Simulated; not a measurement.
C2H9NSn, SMILES C[N](C)[SnH3].

The structure is a stationary point at B3LYP-D3(BJ)/def2-SVP. The structure was generated by enumeration; whether it is a known compound was not checked. The def2 effective core potentials stand for the cores of Sn; spin–orbit coupling is left out.

Two levels are set side by side: PBE/def2-SVPD and PBE0/def2-SVPD. Energy differences of separate SCF runs at the same geometry; the states with an electron removed or added have multiplicity 2 and 2. Differences are taken from unrounded values.

```json
[
 {"quantity": "vertical ionisation energy (eV)", "PBE0": "7.83", "PBE": "7.78", "PBE minus PBE0": "-0.04"},
 {"quantity": "vertical singlet–triplet gap (eV)", "PBE0": "4.28", "PBE": "4.14", "PBE minus PBE0": "-0.14"}
]
```
